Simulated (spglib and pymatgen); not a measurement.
EuPt₂ structure problem

```cif
data_Eu8Pt16
_chemical_formula_sum 'Eu8 Pt16'
_space_group_name_H-M_alt 'Fd-3m :1'
_space_group_IT_number 227
_space_group_name_Hall 'F 4d 2 3 -1d'
_cell_length_a 7.75302
_cell_length_b 7.75302
_cell_length_c 7.75302
_cell_angle_alpha 90.000
_cell_angle_beta 90.000
_cell_angle_gamma 90.000
loop_
_atom_site_label
_atom_site_type_symbol
_atom_site_symmetry_multiplicity
_atom_site_Wyckoff_symbol
_atom_site_fract_x
_atom_site_fract_y
_atom_site_fract_z
_atom_site_occupancy
Eu1 Eu 8 a 0.00000 0.00000 0.00000 1
Pt1 Pt 16 d 0.62500 0.62500 0.62500 1
```

Question: Which lines does a powder of this crystal give with Ag Kα radiation (λ = 0.560885 Å)?

Answer: Simulated powder pattern, Ag Kα, λ = 0.560885 Å (kinematic, ideal powder, no thermal factors, no anomalous dispersion; the 30 strongest lines at most, above 1 %, up to 2θ = 30°):

```json
[
 {"2θ (°)": "7.18", "I/Imax (%)": "13", "hkl": "(111)"},
 {"2θ (°)": "11.74", "I/Imax (%)": "19", "hkl": "(220)"},
 {"2θ (°)": "13.78", "I/Imax (%)": "100", "hkl": "(311)"},
 {"2θ (°)": "14.40", "I/Imax (%)": "49", "hkl": "(222)"},
 {"2θ (°)": "16.64", "I/Imax (%)": "9.5", "hkl": "(400)"},
 {"2θ (°)": "18.14", "I/Imax (%)": "4.1", "hkl": "(331)"},
 {"2θ (°)": "20.41", "I/Imax (%)": "8.5", "hkl": "(422)"},
 {"2θ (°)": "21.67", "I/Imax (%)": "39", "hkl": "(511)+(333)"},
 {"2θ (°)": "23.61", "I/Imax (%)": "36", "hkl": "(440)"},
 {"2θ (°)": "24.71", "I/Imax (%)": "3.5", "hkl": "(531)"},
 {"2θ (°)": "26.45", "I/Imax (%)": "3.9", "hkl": "(620)"},
 {"2θ (°)": "27.44", "I/Imax (%)": "14", "hkl": "(533)"},
 {"2θ (°)": "27.77", "I/Imax (%)": "23", "hkl": "(622)"},
 {"2θ (°)": "29.03", "I/Imax (%)": "2.6", "hkl": "(444)"},
 {"2θ (°)": "29.94", "I/Imax (%)": "2.0", "hkl": "(711)+(551)"}
]
```

The structure is the DFT-relaxed one (GGA, GGA+U or r2SCAN) of Materials Project entry mp-22797. By spglib and pymatgen, symprec 0.01 Å.
